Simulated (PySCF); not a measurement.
cyanogen (C2N2), singlet, at a GFN2-xTB geometry, with bond 1-2 at 1.3 times its length. Base run: PySCF with R2SCAN/pcseg-1.

PySCF was given this input:
```python
from pyscf import gto, scf, dft

mol = gto.M(
    atom='''
N     0.00000000    0.00000000   -2.17891208
C    -0.00000000   -0.00000000   -0.68909940
C     0.00000000    0.00000000    0.68909940
N     0.00000000    0.00000000    1.83510915
''',
    basis='pcseg-1',
    verbose=4,
)

mf = dft.RKS(mol)
mf.xc = 'r2scan'
mf.kernel()
```

Variants of this job, named by their change:

```
change                                                                            ΔE vs base (mEh)  SCF cycles        outcome
--------------------------------------------------------------------------------  ----------------  ----------  -------------
base                                                                                         0.000          10      converged
level_shift = 1.0 (with mf.max_cycle = 100)                                                      -          54  not converged
level_shift = 0.5 (with mf.max_cycle = 100)                                                      -          36  not converged
level_shift = 0.3 (with mf.max_cycle = 100)                                                  0.000          24      converged
diis = off; damp = 0.6 (with mf.diis_start_cycle = 200; with mf.max_cycle = 150)                 -         150  not converged
init_guess = mod_huckel                                                                      0.000          16      converged
diis = off; damp = 0.3 (with mf.diis_start_cycle = 200; with mf.max_cycle = 150)                 -         150  not converged
init_guess = 1e                                                                              0.000          17      converged
diis_space = 20                                                                              0.000          10      converged
level_shift = 0.1 (with mf.max_cycle = 100)                                                  0.000          13      converged
init_guess = sap                                                                             0.000          14      converged
diis_space = 12                                                                              0.000          10      converged
conv_tol_grad = 1e-7                                                                         0.000          12      converged
```
